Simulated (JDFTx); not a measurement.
TiRe(100) slab cut from bulk TiRe (space group Pm-3m, indices of the conventional cell, lattice of the Materials Project entry mp-2179, not re-optimised): 5 atoms in 5 planes, a 1x1 cell of 9.66 Å² (|a| = 3.108, |b| = 3.108 Å), 6.2 Å between the outermost planes, Re outermost, slab composition Ti2Re3, cell height 22.2 Å, 8×8×1 k mesh, Fermi smearing 0.01 Ha, no spin polarisation. Whether this polymorph is the ambient one wasn't checked. Neither spin polarisation nor a larger cell was tried.

All numbers are PBE, GBRV ultrasoft potentials, plane waves to 20/100 Ha results from JDFTx (a modified build), not measurements. Vacuum. The outer atoms relax from bulk positions, keeping the cell's symmetry; the lattice is not PBE's own optimum in this code, and that strain can shift the moves by a few hundredths of an ångström. Input:

```
lattice \
  5.8734199734 0.0000000000 0.0000000000 \
  0.0000000000 5.8734199734 0.0000000000 \
  0.0000000000 0.0000000000 41.9519199667
coords-type Lattice
ion Re 0.0000000000 0.0000000000 -0.1400036040 1
ion Re 0.0000000000 0.0000000000 0.0000000000 0
ion Re 0.0000000000 0.0000000000 0.1400036040 1
ion Ti 0.5000000000 0.5000000000 -0.0700018020 0
ion Ti 0.5000000000 0.5000000000 0.0700018020 0
ion-species pseudo/re_pbe_v1.2.upf
ion-species pseudo/ti_pbe_v1.4.upf
elec-cutoff 20 100
elec-ex-corr gga-PBE
coulomb-interaction Slab 001
coulomb-truncation-embed 0 0 0
kpoint-folding 8 8 1
elec-smearing Fermi 0.01
lcao-params 10
elec-n-bands 47
electronic-scf nIterations 100 energyDiffThreshold 1e-07
ionic-minimize nIterations 10 energyDiffThreshold 1e-5 knormThreshold 4e-4
dump-name vac.$VAR
dump End State Ecomponents EigStats BandEigs Forces ElecDensity IonicPositions Fillings Kpoints Dtot
```

Problem. How far do the free atoms of the upper face move along the normal, and how much energy is released?

Solution. Re (atom 3) -0.15 Å (positive: outward). The free energy falls by 0.164 eV per cell, 136 mJ/m².
